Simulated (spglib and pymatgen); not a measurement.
# RbAg₃Se₂ in C2/m

Space group C2/m (No. 12); a = 16.637 Å, b = 4.396 Å, c = 8.998 Å, α = γ = 90.00°, β = 113.61°

```tsv
atom	site	symmetry	x	y	z
Rb	4i	m	0.1361	0.0000	0.0488
Ag	4i	m	0.3116	0.0000	0.5622
Ag	4i	m	0.0578	0.0000	0.4041
Ag	4i	m	0.4100	0.0000	0.3589
Se	4i	m	0.0198	0.5000	0.2180
Se	4i	m	0.1986	0.0000	0.6982
```

Task: Decompose the zone-centre vibrations into irreducible representations and say which are IR or Raman active.

Result: Point group 2/m, 12 atoms in the primitive cell, 36 modes. Γ = 12Ag + 6Bg + 6Au + 12Bu. Acoustic: Au + 2Bu. IR active: 5Au + 10Bu. Raman active: 12Ag + 6Bg. Silent: none. (Labels as in phonopy's character tables, standard setting.)

Coordinates from mp-10477 of the Materials Project (computed, not measured). By spglib and pymatgen, symprec 0.01 Å.
